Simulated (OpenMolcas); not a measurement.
An OpenMolcas run on Mn2+ and Mn2+ on neighbouring Zn sites of ZnS (host space group F-43m, cell from Materials Project; 4-coordinate sites, 1 bridging S, bridge angle 109.5°, metal-metal distance 3.81 Å, mean bond 2.33 Å), as a cluster of both ions and their first shells in 18 model-potential ions and 687 fitted point charges, unrelaxed. The input up to the step in question (lines that open with * are notes):

```
&GATEWAY
Basis set
Mn.ANO-RCC-VDZP.
Mn1 0.00000 1.34684 1.34684 Angstrom
Mn2 0.00000 -1.34684 -1.34684 Angstrom
End of basis
Basis set
S.ANO-RCC-VDZ.
S3 -1.34684 0.00000 0.00000 Angstrom
S4 1.34684 0.00000 -2.69368 Angstrom
S5 1.34684 -2.69368 0.00000 Angstrom
S6 1.34684 2.69368 0.00000 Angstrom
S7 1.34684 0.00000 2.69368 Angstrom
S8 -1.34684 -2.69368 -2.69368 Angstrom
S9 -1.34684 2.69368 2.69368 Angstrom
End of basis
Basis set
Zn.EMB-AIMP.Lopez-Moraza.0s.0s.ECP.KZnF3.
PseudoCharge
X1 2.69368 1.34684 -1.34684 Angstrom
X2 2.69368 -1.34684 1.34684 Angstrom
* (further model-potential ions left out here)
End of basis
XField
687 Angstrom 0
* (point charges left out here)
RICD
&SEWARD
* start.h5: active orbitals start as Mn1 3d, Mn2 3d, inactive ones as the lowest guess orbitals orthogonal to them
&RASSCF
FileOrb = start.h5
Spin = 11
NActEl = 10 0 0
Inactive = 81
RAS2 = 10
CIRoot = 1 1 1
Iter = 200 100
OrbListing = nothing
PrWf = 0.1
>> COPY $Project.JobIph JOBCAS2
* open.h5: natural orbitals of that run's lowest root; the 10 singly occupied ones are active
&RASSCF
FileOrb = open.h5
Spin = 11
NActEl = 10 0 0
Inactive = 81
RAS2 = 10
CIRoot = 1 1 1
Iter = 200 100
OrbListing = nothing
PrWf = 0.1
Thrs = 1.0e-9 1.0e-5 1.0e-5
>> COPY $Project.JobIph JOBCAS3
>> COPY JOBCAS3 $Project.JobIph
&CASPT2
IPEA = 0.0
Imaginary = 0.1
Frozen = 45
MaxIter = 60
PrWf = 0.3
Output = brief
Convergence = 1.0e-8
>> COPY $Project.JobMix JOBPT4
>> COPY JOBCAS3 $Project.JobIph
&CASPT2
IPEA = 0.25
Imaginary = 0.1
Frozen = 45
MaxIter = 60
PrWf = 0.3
Output = brief
Convergence = 1.0e-8
>> COPY $Project.JobMix JOBPT5
>> COPY JOBCAS3 $Project.JobIph
&MCPDFT
Func = T:PBE
&RASSCF
FileOrb = cas3.h5
Spin = 9
NActEl = 10 0 0
Inactive = 81
RAS2 = 10
CIRoot = 1 1 1
Iter = 200 100
OrbListing = nothing
PrWf = 0.1
Thrs = 1.0e-9 1.0e-5 1.0e-5
```

The trimmed output of the last RASSCF step:

```
--- Start Module: rasscf ---

                                              &RASSCF

      --------------------------

      Cartesian coordinates in angstrom:
      -----------------------------------------------------
      No.  Label        X            Y            Z
      -----------------------------------------------------
       1   MN1        0.00000000   1.34684000   1.34684000
       2   MN2        0.00000000  -1.34684000  -1.34684000
       3   S3        -1.34684000   0.00000000   0.00000000
       4   S4         1.34684000   0.00000000  -2.69368000
       5   S5         1.34684000  -2.69368000   0.00000000
       6   S6         1.34684000   2.69368000   0.00000000
       7   S7         1.34684000   0.00000000   2.69368000
       8   S8        -1.34684000  -2.69368000  -2.69368000
       9   S9        -1.34684000   2.69368000   2.69368000
      -----------------------------------------------------
      Nuclear repulsion energy = 1961.06758386

   Wave function specifications:
      -----------------------------

      Number of closed shell electrons         162
      Number of electrons in active shells      10
      Max number of holes in RAS1 space          0
      Max nr of electrons in RAS3 space          0
      Number of inactive orbitals               81
      Number of active orbitals                 10
      Number of secondary orbitals              68
      Spin quantum number                      4.0
      State symmetry                             1

   Orbital specifications:
      -----------------------

      Symmetry species                           1
                                                 a
      Frozen orbitals                            0
      Inactive orbitals                         81
      Active orbitals                           10
      RAS1 orbitals                              0
      RAS2 orbitals                             10
      RAS3 orbitals                              0
      Secondary orbitals                        68
      Deleted orbitals                           0
      Number of basis functions                159

   CI expansion specifications:
      ----------------------------

      Number of CSFs                            99
      Number of determinants                   100
      Number of root(s) required                 1
      Root chosen for geometry opt.              1
      CI root used                               1

      highest root included in the CI            1
      max. size of the explicit Hamiltonian     99

      Total molecular charge  -10.00

      *                                            Wave function control section                                             *

                                         RASSCF iterations: Energy and convergence statistics
                                         ----------------------------------------------------

          iter iter root      energy       change     param      element    value   shift minimum  type update hh:mm:ss
 Nr of preliminary CI iterations:   1
      Total energies have been shifted. Add                -5000.00 au
        1   1    5    1  -112.15692689    0.00E+00  -6.31E-04*  91 130 1 -4.55E-04*  0.22   0.00    SX    NO
        2   1    5    1  -112.15693831   -1.14E-05*  9.71E-05*  75 138 1 -1.65E-04*  0.22   0.00    SX    NO
        3   1    4    1  -112.15693861   -3.00E-07*  3.30E-05*  50 143 1 -3.63E-05*  0.22   0.00    SX    NO
        4   1    4    1  -112.15693862   -1.82E-08*  1.03E-05*  49 144 1  2.87E-05*  0.22   0.00    SX    NO
        5   1    4    1  -112.15693863   -2.93E-09*  3.88E-06   50 143 1 -2.37E-05*  0.22   0.69    QN   YES
        6   1    3    1  -112.15693863   -1.38E-09*  1.68E-06   74  99 1 -2.56E-06   0.22   1.06    QN   YES
        7   1    3    1  -112.15693863    1.59E-09*  7.48E-07   74  99 1 -1.04E-06   0.22   0.02    QN   YES
        8   1    2    1  -112.15693863    8.82E-11  -3.48E-07   74  92 1  4.42E-07   0.22   0.04    QN   YES
      Convergence after  8 iterations
 INVERSION PROBLEM NUMBER..  1
        9   1    2    1  -112.15693863    1.55E-10  -3.48E-07   74  92 1  1.75E-07   0.22   0.04    QN   YES

                                                      Wave function printout:
                       occupation of active orbitals, and spin coupling of open shells (u,d: Spin up or down)

      Note: transformation to natural orbitals
      has been made, which may change the order of the CSFs.

      printout of CI-coefficients larger than  0.10 for root  1
      energy=   -5112.156939
      conf/sym  1111111111     Coeff  Weight
             5  2uuuu0uuuu  -0.31565 0.09963
            13  uu2uuuu0uu  -0.31604 0.09988
            17  uuu2uuuu0u  -0.30836 0.09509
            27  u2uu0uuuuu   0.30628 0.09381
            48  u0uu2uuuuu  -0.32767 0.10737
            51  uuuuuu2uu0   0.30909 0.09554
            73  uuuuuu0uu2  -0.32330 0.10452
            83  uuu0uuuu2u   0.32395 0.10494
            87  uu0uuuu2uu   0.31546 0.09951
            95  0uuuu2uuuu   0.31577 0.09971

      Natural orbitals and occupation numbers for root  1
      sym 1:   0.999924   0.986435   1.000370   0.990146   1.013565   1.000076   0.991018   0.999630   1.009854   1.008982

      *                                                    Final results                                                     *

   Final optimization conditions:
      ------------------------------

      Average CI energy                           -5112.15693863
      RASSCF energy for state  1                  -5112.15693863
      Super-CI energy                                -0.00000000
      RASSCF energy change                            0.00000000
      Max change in MO coefficients               5.180E-07
      Max non-diagonal density matrix element    -3.479E-07
      Maximum BLB matrix element                  1.751E-07
      (orbital pair  74,  92 in symmetry   1)
      Norm of electronic gradient            6.589E-07

      Final state energy(ies):
      ------------------------

::    RASSCF root number  1 Total energy:  -5112.15693863
      Von Neumann Entropy (Root   1) =  4.99974

      Mulliken population analysis for root number:  1
      -----------------------------------------------

   Molecular charges:
      ------------------

      Mulliken charges per centre
      ---------------------------

                MN1     MN2     S3      S4      S5      S6      S7      S8      S9
      Total   24.0698 24.0698 17.4851 17.7371 17.7371 17.7371 17.7371 17.7135 17.7135

      N-E      0.9302  0.9302 -1.4851 -1.7371 -1.7371 -1.7371 -1.7371 -1.7135 -1.7135

      Total electronic charge=  172.000000

      Total            charge=  -10.000000

      Expectation values of various properties for root number:  1
      -----------------------------------------------------------

   Molecular properties:
      ---------------------

      Charge (e):
                      =  -10.0000
      Dipole Moment (debye):
      Origin of the operator (angstrom)=    0.1290    0.0000    0.0000
                   X= -6.9657E+00               Y=  7.2935E-06               Z=  8.1463E-06           Total=  6.9657E+00
      Center of Charge (angstrom)
                     X=    0.14631331               Y=   -0.00000015               Z=   -0.00000017

      Mulliken spin population analysis for root number:  1
      ---------------------------------------------------

   Molecular charges:
      ------------------

      Mulliken spin population per centre
      ---------------------------

                MN1     MN2     S3      S4      S5      S6      S7      S8      S9
      Total    3.9004  3.9004  0.0468  0.0253  0.0253  0.0253  0.0253  0.0256  0.0256

      Total electronic spin=    8.000000

--- Stop Module: rasscf /rc=_RC_ALL_IS_WELL_ ---
```
